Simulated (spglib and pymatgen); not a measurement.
Input:

```
Sc2CrB2Rh5
1.0
    9.38279     0.00000     0.00000
    0.00000     9.38279     0.00000
    0.00000     0.00000     3.07599
Sc Cr B Rh
4 2 4 10
Direct
  0.82412   0.32412   0.00000
  0.17588   0.67588   0.00000
  0.67588   0.82412   0.00000
  0.32412   0.17588   0.00000
  0.00000   0.00000   0.00000
  0.50000   0.50000   0.00000
  0.62266   0.12266   0.00000
  0.37734   0.87734   0.00000
  0.87734   0.62266   0.00000
  0.12266   0.37734   0.00000
  0.07067   0.21859   0.50000
  0.92933   0.78141   0.50000
  0.78141   0.07067   0.50000
  0.21859   0.92933   0.50000
  0.57067   0.28141   0.50000
  0.42933   0.71859   0.50000
  0.28141   0.42933   0.50000
  0.71859   0.57067   0.50000
  0.50000   0.00000   0.50000
  0.00000   0.50000   0.50000
```

Reduce this cell to its standard setting and name the space group.

Tetragonal, point group 4/mmm, Pearson symbol tP20; the primitive cell holds 20 atoms. Sites, in one of the equivalent choices of origin:

Space group P4/mbm (No. 127); a = 9.383 Å, b = 9.383 Å, c = 3.076 Å, α = 90.00°, β = 90.00°, γ = 90.00°

```tsv
atom	site	symmetry	x	y	z
Sc	4g	m.2m	0.3241	0.1759	0.0000
Cr	2a	4/m..	0.0000	0.0000	0.0000
B	4g	m.2m	0.1227	0.3773	0.0000
Rh	8j	m..	0.0707	0.2186	0.5000
Rh	2c	m.mm	0.0000	0.5000	0.5000
```

Coordinates from mp-542021 of the Materials Project (computed, not measured). Worked out with spglib and pymatgen to 0.01 Å.
